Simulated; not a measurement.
# Preparing Li4VO4F (Cc) as a host crystal, part 2 of 3

Before any defect goes in: Li4VO4F (Cc) at rest, and how it screens a charge.

Plane-wave PAW DFT, PBEsol; relaxation of the host's cell and atoms; PAW set soft_1 (the session's first sound run).

So far: Starting point; Host cell relaxation.

## Step 3: Dielectric tensors of the host

The response to a uniform electric field gives the electronic dielectric tensor.

This step: plane-wave PAW DFPT, PBEsol; dielectric tensors, Born charges and zone-centre modes of the host; PAW set soft_1.

File eps/input.yaml:

```yaml
crystal:
  lattice:
    - [2.9674705026, -4.2296898142, 0.0115266021]
    - [2.9674705026, 4.2296898142, 0.0115266021]
    - [-0.0738356849, 0.0, 8.7933218294]
  atoms:
    - { symbol: Li, position: [0.3630416113, 0.121783173, 0.4217675346] }
    - { symbol: Li, position: [0.2475914251, 0.8893937917, 0.7467372413] }
    - { symbol: Li, position: [0.5302196236, 0.1484435528, 0.0419798152] }
    - { symbol: Li, position: [0.1484435528, 0.5302196236, 0.5419798152] }
    - { symbol: Li, position: [0.121783173, 0.3630416113, 0.9217675346] }
    - { symbol: Li, position: [0.9466776652, 0.7396708057, 0.035248113] }
    - { symbol: Li, position: [0.8893937917, 0.2475914251, 0.2467372413] }
    - { symbol: Li, position: [0.7396708057, 0.9466776652, 0.535248113] }
    - { symbol: V, position: [0.4645979533, 0.6380531651, 0.2286412273] }
    - { symbol: V, position: [0.6380531651, 0.4645979533, 0.7286412273] }
    - { symbol: O, position: [0.898363506, 0.7054423862, 0.6326672715] }
    - { symbol: O, position: [0.7640091642, 0.4167831982, 0.9027276222] }
    - { symbol: O, position: [0.5646831829, 0.3554425424, 0.2467639169] }
    - { symbol: O, position: [0.5362898129, 0.1630172642, 0.6279654429] }
    - { symbol: O, position: [0.4167831982, 0.7640091642, 0.4027276222] }
    - { symbol: O, position: [0.3554425424, 0.5646831829, 0.7467639169] }
    - { symbol: O, position: [0.7054423862, 0.898363506, 0.1326672715] }
    - { symbol: O, position: [0.1630172642, 0.5362898129, 0.1279654429] }
    - { symbol: F, position: [0.199476933, 0.0338702434, 0.933782815] }
    - { symbol: F, position: [0.0338702434, 0.199476933, 0.433782815] }
basis:
  ecutwfc: 420
hamiltonian:
  xc: pbesol
  pseudopotentials: { kind: paw, paw: { folder: soft_1 }, xc_functional: pbe }
kpoints:
  mp_grid: { grid: [5, 5, 3] }
scf:
  occupations: { method: fixed }
  max_iter: 100
phonons:
  method: dfpt
  dielectric: true
  rigid_motions: translations
```

Launch:

```sh
$ dft run input.yaml --threads 8 --pin off --max-ram 15073MiB --backend cpu --events-out ev --progress --plain --runs-dir out
```

Numbers of over 12 decimals in the logs are rounded to 6 here.

What it wrote:

```text
[...]
Crystal: 20 atoms, lattice volume = 220.746 Å³
Basis set: ecut = 420 eV, 4311 PW (Γ), exchange–correlation on 72×72×120 points (8 copies of the dense FFT grid, shifted against one another)
Bands: 76, of which v1, the nominal top of the filled ones, is band 56 counted from 1 (55 counted from 0)
Symmetry: 2 space group operations
k-points: 38 of 75 (irreducible under 1 space group operation, time reversal used)
[...]
SCF iter   1: F=—  HF=-13519.498038 eV  |F-HF|=—  |Δ(HF+E_count)|=         —  Δρ=3.80e-1  dr2=4.71e2  ethr=3.10e-3  ⟨swp⟩=4.0  Hψ=8594  notcnv=0  defer=608
[...]
SCF iter  19: F=-13505.780617 eV  HF=-13505.780617 eV  |F-HF|=5.46e-12  |Δ(HF+E_count)|=  6.18e-11  Δρ=1.25e-7  dr2=3.26e-11  ethr=1.00e-12  ⟨swp⟩=12.0  Hψ=18143  notcnv=0
SCF 1 converged in 19 iterations: F = -13505.780617 eV  dr2 = 3.26e-11
[...]
NSCF: frozen V_eff on 10 k-points
DFPT response loops at Γ: preconditioner auto → Resta (q_TF=auto, 2.437 Å⁻¹)  ε∞=3.8 (no band partly filled); β = 1.00, the filter's whole step (`scf.mixing.beta` (0.50) is not read by the response loops at its default; [...]
SCF converged after 19 iterations
Free energy (F): -13505.780617 eV
[...]
Internal energy: -13505.780617 eV  (E = F + TS)
E sigma→0 (E₀):  -13505.780617 eV
Fermi energy:    2.100372 eV
[...]
--- Band table (eV; the first three rows and the last of 38) ---
[...]
[... further k-points left out ...]
--- Phonons (Γ-DFPT): 30 representative perturbations + reference, on 38 of 75 k-points (Σ response iterations 122) ---
  k mesh reduced under 1 symmetry operation, with k and −k counted as one. Each operation leaves every solved perturbation unchanged. A smaller set is not considered because the run solves the response to a homogeneous field
  ASR residual: 1.431e-4 → 0.000e0 eV/Å²; symmetrization residual: 2.171e-6 eV/Å²
  ASR residual per site (eV/Å²): 1.02e-5 9.54e-6 1.34e-5 1.34e-5 1.02e-5 1.61e-5 9.54e-6 1.61e-5 8.55e-6 8.55e-6 1.16e-5 1.03e-4 1.43e-4 2.01e-5 1.03e-4 1.43e-4 1.16e-5 2.01e-5 1.57e-5 1.57e-5
  Γ frequencies (cm⁻¹): 0.00 0.00 0.00 98.20 121.28 132.68 150.67 154.44 166.15 177.78 183.44 195.51 211.12 213.43 231.31 239.91 261.67 264.89 282.62 288.79 312.22 315.61 320.03 330.41 341.91 352.73 355.62 360.40 360.64 362.29 366.17 374.55 386.55 389.83 [...]
  ε∞ (high-frequency dielectric tensor):
        2.861404    -0.000000     0.043519
       -0.000000     2.837949    -0.000000
        0.043519     0.000000     2.872847
  ε⁰ (static dielectric tensor: ions relaxed, cell fixed):
        6.795600    -0.000000     0.368671
       -0.000000     6.134878    -0.000000
        0.368671    -0.000000     6.615424
  ε⁰ − ε∞ (ionic part):
        3.934197    -0.000000     0.325151
       -0.000000     3.296929    -0.000000
        0.325151    -0.000000     3.742577
  softest optical mode at Γ: 98.20 cm⁻¹; the repairs (sum rule, projections) moved no ω² at Γ by more than (2.78 cm⁻¹)²
  Born effective charges Z* (e; rows j = field, columns β = displacement):
    site 0:
         1.08747    0.04010    0.03429
         0.25091    1.11287   -0.12037
         0.04611    0.10518    1.17006
    site 1:
         1.35912   -0.10601    0.02901
         0.17727    1.16093   -0.02328
         0.02903    0.09730    0.83451
    site 2:
         0.99636    0.26666    0.00539
         0.22356    1.05066    0.10659
        -0.16854   -0.15624    1.20169
    site 3:
         0.99636   -0.26666    0.00539
        -0.22356    1.05066   -0.10659
        -0.16854    0.15624    1.20169
    site 4:
         1.08747   -0.04010    0.03429
        -0.25091    1.11287    0.12037
         0.04611   -0.10518    1.17006
    site 5:
         1.03900   -0.34571   -0.01099
        -0.14847    1.10497    0.05018
         0.11494    0.08321    1.16524
    site 6:
         1.35912    0.10601    0.02901
        -0.17727    1.16093    0.02328
         0.02903   -0.09730    0.83451
    site 7:
         1.03900    0.34571   -0.01099
         0.14847    1.10497   -0.05018
         0.11494   -0.08321    1.16524
    site 8:
         3.06025    0.12798    0.04205
         0.18157    2.93819    0.00666
         0.08031    0.11288    3.11932
    site 9:
         3.06025   -0.12798    0.04205
        -0.18157    2.93819   -0.00666
         0.08031   -0.11288    3.11932
    site 10:
        -2.35633    0.19574    0.77810
[...]
site 11:
[...]
site 12:
[...]
site 13:
[...]
site 14:
[...]
site 15:
[...]
site 16:
[...]
site 17:
[...]
site 18:
[...]
site 19:
[...]
Z* charge neutrality: 1.658e-5 e pre-enforcement
  k-mesh period / interband length: 25.8 Å / 0.96 Å = 26.83 at k = (0.0000, 0.4000, 0.0000), direct gap 4.139 eV — 14 or more, which is no proof of convergence
  optical modes at Γ without the LO–TO term, one row a degenerate level:
      ω (cm⁻¹)  modes    IR ((D/Å)²/amu)
[...]
optical modes at Γ + LO–TO along q̂ = [1.0000, 0.0000, 0.0000]:
      ω (cm⁻¹)  modes    IR ((D/Å)²/amu)
[...]
optical modes at Γ + LO–TO along q̂ = [0.0000, 1.0000, 0.0000]:
      ω (cm⁻¹)  modes    IR ((D/Å)²/amu)
[...]
optical modes at Γ + LO–TO along q̂ = [0.0000, 0.0000, 1.0000]:
      ω (cm⁻¹)  modes    IR ((D/Å)²/amu)
[...]
528.10      1             0.8807
        539.62      1            15.5158
        560.34      1             4.7840
        569.44      1             0.6621
        804.79      1            13.8328
        806.42      1             1.2287
        811.60      1            17.3870
        818.64      1            32.3227
        845.66      1             2.3147
        850.07      1             1.6376
        897.13      1             0.0091
        898.16      1            63.1594
```

The job ended after 8.1 min (8 threads of Arm Neoverse V1, shared host; peak memory 3.2 GiB).

Electronic dielectric tensor:

```
2.86 0.00 0.04
0.00 2.84 0.00
0.04 0.00 2.87
```

Static dielectric tensor:

```
6.80 0.00 0.37
0.00 6.13 0.00
0.37 0.00 6.62
```

The principal values of the electronic dielectric tensor are 2.82, 2.84 and 2.91. The principal values of the static dielectric tensor are 6.13, 6.33 and 7.09.

## Step 4: Primitive cell on a dense mesh

A dense mesh gives the host's converged energy, against which the supercell's sampling is tested.

This step: plane-wave PAW DFT, PBEsol; single point of the host's primitive cell on a dense mesh; PAW set soft_1.

dense/input.yaml, as its differences from eps/input.yaml of step 3:

```diff
@@ -28,2 +28,3 @@
   ecutwfc: 420
+  xc_grid: 2
 hamiltonian:
@@ -32,9 +33,5 @@
 kpoints:
-  mp_grid: { grid: [5, 5, 3] }
+  mp_grid: { grid: [6, 6, 3] }
 scf:
-  occupations: { method: fixed }
-  max_iter: 100
-phonons:
-  method: dfpt
-  dielectric: true
-  rigid_motions: translations
+  occupations: { method: fermi_dirac, width: 0.01 }
+  max_iter: 80
```

What it wrote:

```text
[...]
Crystal: 20 atoms, lattice volume = 220.746 Å³
Basis set: ecut = 420 eV, 4311 PW (Γ), exchange–correlation on 72×72×120 points (8 copies of the dense FFT grid, shifted against one another)
Bands: 76, of which v1, the nominal top of the filled ones, is band 56 counted from 1 (55 counted from 0)
Symmetry: 2 space group operations
[...]
k-points: 34 of 108 (time reversal used)
[...]
SCF iter   1: F=—  HF=-13519.503142 eV  |F-HF|=—  |Δ(HF+E_count)|=         —  Δρ=3.80e-1  dr2=4.71e2  ethr=3.10e-3  ⟨swp⟩=5.9  Hψ=8875  notcnv=0  defer=138
[...]
SCF iter  13: F=-13505.780665 eV  HF=-13505.780665 eV  |F-HF|=8.01e-9  |Δ(HF+E_count)|=   6.19e-8  Δρ=2.86e-6  dr2=1.94e-8  ethr=1.73e-10  ⟨swp⟩=1.0  Hψ=5881  notcnv=0
SCF 1 converged in 13 iterations: F = -13505.780665 eV  dr2 = 1.94e-8
[...]
SCF converged after 13 iterations
Free energy (F): -13505.780665 eV
[...]
Internal energy: -13505.780665 eV  (E = F + TS)
E sigma→0 (E₀):  -13505.780665 eV
Fermi energy:    4.121470 eV
[...]
```

It took 9.2 s on 8 threads; peak memory 1.2 GiB.

## Step 5: Self-consistent run

This step: plane-wave PAW DFT, PBEsol; single point of the defect-free supercell, a test of its k-points; PAW set soft_1.

System of this step: Li4VO4F (Cc). It takes space group Cc (No. 9, monoclinic). The conventional cell has a = 5.935 Å, b = 8.459 Å, c = 8.794 Å, α = 90.00°, β = 90.26°, γ = 90.00°. Nearest to Li lie 1 F at 1.88 Å and 3 O at 1.97 to 2.02 Å. Nearest to Li lie 1 F at 1.86 Å and 3 O at 1.94 to 2.00 Å. Li has 1 F at 1.86 Å and 3 O at 1.94 to 2.07 Å nearest. Li has 1 F at 1.86 Å and 3 O at 1.91 to 1.99 Å nearest. Nearest to V lie 4 O at 1.71 to 1.72 Å. Nearest to O lie 1 V at 1.72 Å and 3 Li at 1.91 to 2.00 Å. Farther neighbours and most contacts between anions are not listed.

File pristine.sampling/input.yaml:

```yaml
crystal:
  lattice:
    - [5.9349410053, 0.0, 0.0230532042]
    - [0.0, 8.4593796284, 0.0]
    - [-0.0738356849, 0.0, 8.7933218294]
  atoms:
    - { symbol: Li, position: [0.2424123922, 0.8793707809, 0.4217675346] }
    - { symbol: Li, position: [0.7424123922, 0.3793707809, 0.4217675346] }
    - { symbol: Li, position: [0.0684926084, 0.8209011833, 0.7467372413] }
    - { symbol: Li, position: [0.5684926084, 0.3209011833, 0.7467372413] }
    - { symbol: Li, position: [0.3393315882, 0.8091119646, 0.0419798152] }
    - { symbol: Li, position: [0.8393315882, 0.3091119646, 0.0419798152] }
    - { symbol: Li, position: [0.3393315882, 0.1908880354, 0.5419798152] }
    - { symbol: Li, position: [0.8393315882, 0.6908880354, 0.5419798152] }
    - { symbol: Li, position: [0.2424123922, 0.1206292191, 0.9217675346] }
    - { symbol: Li, position: [0.7424123922, 0.6206292191, 0.9217675346] }
    - { symbol: Li, position: [0.3431742354, 0.3964965703, 0.035248113] }
    - { symbol: Li, position: [0.8431742354, 0.8964965703, 0.035248113] }
    - { symbol: Li, position: [0.0684926084, 0.1790988167, 0.2467372413] }
    - { symbol: Li, position: [0.5684926084, 0.6790988167, 0.2467372413] }
    - { symbol: Li, position: [0.3431742354, 0.6035034297, 0.535248113] }
    - { symbol: Li, position: [0.8431742354, 0.1035034297, 0.535248113] }
    - { symbol: V, position: [0.0513255592, 0.5867276059, 0.2286412273] }
    - { symbol: V, position: [0.5513255592, 0.0867276059, 0.2286412273] }
    - { symbol: V, position: [0.0513255592, 0.4132723941, 0.7286412273] }
    - { symbol: V, position: [0.5513255592, 0.9132723941, 0.7286412273] }
    - { symbol: O, position: [0.3019029461, 0.4035394401, 0.6326672715] }
    - { symbol: O, position: [0.8019029461, 0.9035394401, 0.6326672715] }
    - { symbol: O, position: [0.0903961812, 0.326387017, 0.9027276222] }
    - { symbol: O, position: [0.5903961812, 0.826387017, 0.9027276222] }
    - { symbol: O, position: [0.4600628626, 0.8953796797, 0.2467639169] }
    - { symbol: O, position: [0.9600628626, 0.3953796797, 0.2467639169] }
    - { symbol: O, position: [0.3496535386, 0.8133637257, 0.6279654429] }
    - { symbol: O, position: [0.8496535386, 0.3133637257, 0.6279654429] }
    - { symbol: O, position: [0.0903961812, 0.673612983, 0.4027276222] }
    - { symbol: O, position: [0.5903961812, 0.173612983, 0.4027276222] }
    - { symbol: O, position: [0.4600628626, 0.1046203203, 0.7467639169] }
    - { symbol: O, position: [0.9600628626, 0.6046203203, 0.7467639169] }
    - { symbol: O, position: [0.3019029461, 0.5964605599, 0.1326672715] }
    - { symbol: O, position: [0.8019029461, 0.0964605599, 0.1326672715] }
    - { symbol: O, position: [0.3496535386, 0.1866362743, 0.1279654429] }
    - { symbol: O, position: [0.8496535386, 0.6866362743, 0.1279654429] }
    - { symbol: F, position: [0.1166735882, 0.9171966552, 0.933782815] }
    - { symbol: F, position: [0.6166735882, 0.4171966552, 0.933782815] }
    - { symbol: F, position: [0.1166735882, 0.0828033448, 0.433782815] }
    - { symbol: F, position: [0.6166735882, 0.5828033448, 0.433782815] }
basis:
  ecutwfc: 420
  xc_grid: 2
hamiltonian:
  xc: pbesol
  pseudopotentials: { kind: paw, paw: { folder: soft_1 }, xc_functional: pbe }
kpoints:
  mp_grid: { grid: [1, 1, 1], shift: [0.25, 0.25, 0.25] }
scf:
  occupations: { method: fermi_dirac, width: 0.01 }
  max_iter: 80
```

What it wrote:

```text
[...]
Crystal: 40 atoms, lattice volume = 441.491 Å³
Basis set: ecut = 420 eV, 8629 PW (Γ), exchange–correlation on 80×120×120 points (8 copies of the dense FFT grid, shifted against one another)
Bands: 152, of which v1, the nominal top of the filled ones, is band 112 counted from 1 (111 counted from 0)
Symmetry: 2 space group operations
k-points: 1
[...]
SCF iter   1: F=—  HF=-27038.978610 eV  |F-HF|=—  |Δ(HF+E_count)|=         —  Δρ=3.80e-1  dr2=9.46e2  ethr=3.10e-3  ⟨swp⟩=5.0  Hψ=510  notcnv=0  defer=13
[...]
SCF iter  13: F=-27011.572831 eV  HF=-27011.572831 eV  |F-HF|=3.30e-8  |Δ(HF+E_count)|=   9.34e-7  Δρ=4.52e-6  dr2=1.15e-7  ethr=1.97e-10  ⟨swp⟩=2.0  Hψ=246  notcnv=0
SCF 1 converged in 13 iterations: F = -27011.572831 eV  dr2 = 1.15e-7
[...]
SCF converged after 13 iterations
Free energy (F): -27011.572831 eV
[...]
Internal energy: -27011.572831 eV  (E = F + TS)
E sigma→0 (E₀):  -27011.572831 eV
Fermi energy:    4.121396 eV
[...]
```

It took 2.2 s on 8 threads; peak memory 0.7 GiB; 14 s of CPU time.

Numbers from this step:

* energy over dense mesh: -2.88e-4 eV/atom

[end of part 2 of 3]

[Logs are printed without paths, hosts, clocks, repeated set-up lines and the standing remarks that a program may print on its own settings, such as how far it seeks lower states.]

[Hosts, paths, dates, database ids (printed as entryN), source tags and the programs' standing remarks are cut or masked in the printed files.]

[Runs of the host that timed out are not shown.]

[For some hosts the program warned that the k-mesh of the response run may be too coarse for force constants and the static dielectric constant; such warnings are not always shown.]
